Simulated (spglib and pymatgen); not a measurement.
```
CELL_PARAMETERS angstrom
      0.00000     5.55016     3.67020
      5.47538     0.00000     3.67020
      5.47538     5.55016     0.00000
ATOMIC_POSITIONS crystal
  K  0.50471 0.50471 0.99529
  K  0.25471 0.25471 0.74529
  H  0.02659 0.71719 0.34449
  H  0.71719 0.02659 0.91173
  H  0.33827 0.90551 0.53281
  H  0.90551 0.33827 0.22341
  As 0.73300 0.73300 0.26700
  As 0.98300 0.98300 0.51700
  O  0.03827 0.72479 0.20115
  O  0.72479 0.03827 0.03579
  O  0.21421 0.04885 0.52521
  O  0.04885 0.21421 0.21173
  O  0.02213 0.69731 0.55013
  O  0.69731 0.02213 0.73043
  O  0.51957 0.69987 0.55269
  O  0.69987 0.51957 0.22787
```

Question: Give the reciprocal lattice vectors (with 2π) and the volume of the Brillouin zone.

Answer: rows in 1/Å:
```
-0.5738   0.5660   0.8560
 0.5738  -0.5660   0.8560
 0.5738   0.5660  -0.8560
```

Zone volume 1.112 Å⁻³.

Question: How many irreducible k-points remain of a Γ-centred 8×8×8 mesh, with time reversal?

Answer: 95 of 512.

The structure is the DFT-relaxed one (GGA, GGA+U or r2SCAN) of Materials Project entry mp-1223579. Analysis: spglib and pymatgen, 0.01 Å.
